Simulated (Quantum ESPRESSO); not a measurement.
```xyz
3
Lattice="2.0958 -2.0958 2.9639 2.0958 2.0958 2.9639 -2.0958 -2.0958 2.9639" Properties=species:S:1:pos:R:3 pbc="T T T"
Al     0.0000    -2.0958     1.4819
Al     0.0000    -6.2873     4.4458
Pt     0.0354    -0.0354     0.0000
```

Method of the run: PBE, PSlibrary PAW (PBE) pseudopotentials (plane waves; Quantum ESPRESSO).

The set-up and first iterations of a Quantum ESPRESSO log for PtAl2 (I4mm, 3 atoms in the cell):

```
     file Al.pbe-n-kjpaw_psl.1.0.0.UPF: wavefunction(s)  3S 3P renormalized
     file Pt.pbe-n-kjpaw_psl.1.0.0.UPF: wavefunction(s)  6S 5D renormalized
     G-vector sticks info
     --------------------
     sticks:   dense  smooth     PW     G-vecs:    dense   smooth      PW
     Sum        1945     769    241                56833    14331    2421

     bravais-lattice index     =            7
     lattice parameter (alat)  =       7.9209  a.u.
     unit-cell volume          =     351.4001 (a.u.)^3
     number of atoms/cell      =            3
     number of atomic types    =            2
     number of electrons       =        16.00
     number of Kohn-Sham states=            8
     kinetic-energy cutoff     =      45.0000  Ry
     charge density cutoff     =     450.0000  Ry
     scf convergence threshold =      1.0E-10
     mixing beta               =       0.7000
     number of iterations used =            8  plain     mixing
   [... lines left out ...]

     ./Pt.pbe-n-kjpaw_psl.1.0.0.UPF
     Pseudo is Projector augmented-wave + core cor, Zval = 10.0
     Shape of augmentation charge: PSQ
     Using radial grid of 1277 points,  6 beta functions with:
     Q(r) pseudized with 0 coefficients

     atomic species   valence    mass     pseudopotential
     Al                3.00    26.98150     Al( 1.00)
     Pt               10.00   195.08400     Pt( 1.00)

      4 Sym. Ops. (no inversion) found

   Cartesian axes

     site n.     atom                  positions (alat units)
         1        Al     tau(   1) = (   0.0000000  -0.5000000   0.3535534  )
         2        Al     tau(   2) = (   0.0000000  -1.5000000   1.0606602  )
         3        Pt     tau(   3) = (   0.0084350  -0.0084350   0.0000000  )

     number of k points=    27  Gaussian smearing, width (Ry)=  0.0073
                       cart. coord. in units 2pi/alat
        k(    1) = (   0.0000000   0.0000000   0.0000000), wk =   0.0160000
        k(    2) = (  -0.2000000   0.0000000   0.1414214), wk =   0.1280000
        k(    3) = (  -0.4000000   0.0000000   0.2828427), wk =   0.1280000
   [... 24 lines left out ...]

     Dense  grid:    56833 G-vectors     FFT dimensions: (  54,  54,  54)

     Smooth grid:    14331 G-vectors     FFT dimensions: (  36,  36,  36)

     Initial potential from superposition of free atoms

     starting charge      15.9954, renormalised to      16.0000
     Self-consistent Calculation

     iteration #  1     ecut=    45.00 Ry     beta= 0.70

     Threshold (ethr) on eigenvalues was too large:
     Diagonalizing with lowered threshold

     total energy              =    -826.34574347 Ry
     estimated scf accuracy    <       0.13190716 Ry

     iteration #  2     ecut=    45.00 Ry     beta= 0.70

     total energy              =    -826.37050272 Ry
     estimated scf accuracy    <       0.14372768 Ry

     iteration #  3     ecut=    45.00 Ry     beta= 0.70

     total energy              =    -826.38720353 Ry
     estimated scf accuracy    <       0.00830405 Ry
```

### Question
How does the run end?

### Answer
The run ended unconverged after 100 iterations. It gives no final result for the task that was set. Warnings to mind: c_bands:  1 eigenvalues not converged; c_bands:  2 eigenvalues not converged. The log goes on:

```
   [... 95 blocks of this kind left out ...]

     iteration # 99     ecut=    45.00 Ry     beta= 0.70
     c_bands:  1 eigenvalues not converged
     c_bands:  1 eigenvalues not converged

     total energy              =    -826.39743597 Ry
     estimated scf accuracy    <       0.00000216 Ry

     iteration #100     ecut=    45.00 Ry     beta= 0.70
     c_bands:  1 eigenvalues not converged

     total energy              =    -826.39743599 Ry
     estimated scf accuracy    <       0.00000232 Ry
     End of self-consistent calculation

     convergence NOT achieved after 100 iterations: stopping

   JOB DONE.
```

The starting cell has typed, rounded lattice constants, without a prior relaxation at this level. Its lattice was rescaled by up to half a per cent. One atom was moved a little off its site on purpose. Spin-orbit coupling is off.

The run was DFT, PBE, plane waves, PSlibrary PAW (PBE) pseudopotentials. Main settings of its input:

| key | value |
|---|---|
| ecutwfc | 45 Ry |
| ecutrho | 450 Ry |
| occupations | smearing |
| smearing | gaussian |
| degauss | 0.0073499 Ry |
| potentials | {Al: Al.pbe-n-kjpaw_psl.1.0.0.UPF, Pt: Pt.pbe-n-kjpaw_psl.1.0.0.UPF} |
| K_POINTS | automatic 5 5 5 0 0 0 |
| nbnd | 8 |
| conv_thr | 1e-10 Ry |
